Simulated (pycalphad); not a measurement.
Computed with pycalphad from the COST 507 light-alloy database (1999), at 1 atm. The database dates from 1999; later assessments differ in places, in temperatures and in the compounds included.

Molar enthalpy of Li-1.118Al (wt.%) in equilibrium (SER reference):

| T (K) | H (kJ/mol) | phases |
|---|---|---|
| 600 | 11.50 | liquid |
| 580 | 10.91 | liquid |
| 560 | 10.31 | liquid |
| 540 | 9.72 | liquid |
| 520 | 9.12 | liquid |
| 500 | 8.52 | liquid |
| 480 | 7.92 | liquid |
| 470 | 7.61 | liquid |
| 460 | 7.31 | liquid |
| 440 | 3.69 | bcc + AL4LI9 |
| 430 | 3.39 | bcc + AL4LI9 |
| 420 | 3.10 | bcc + AL4LI9 |
| 400 | 2.54 | bcc + AL4LI9 |
| 380 | 1.99 | bcc + AL4LI9 |
| 360 | 1.45 | bcc + AL4LI9 |
| 340 | 0.93 | bcc + AL4LI9 |
| 320 | 0.41 | bcc + AL4LI9 |
| 300 | -0.09 | bcc + AL4LI9 |

Cooling from 460 K to 440 K, across the freezing range, releases 3.6 kJ/mol, or 518 J/g. The slope is 30 J/(mol K) in the liquid and 29 J/(mol K) just below the solidus, where it includes any heat of precipitation. Liquidus 452 K, solidus 448 K. Changes were sought between steps of 10 K, so a narrower field can be missed.

Database names, with the compositions (at.%) that they take in these runs: AL4LI9: Li 69 Al 31.
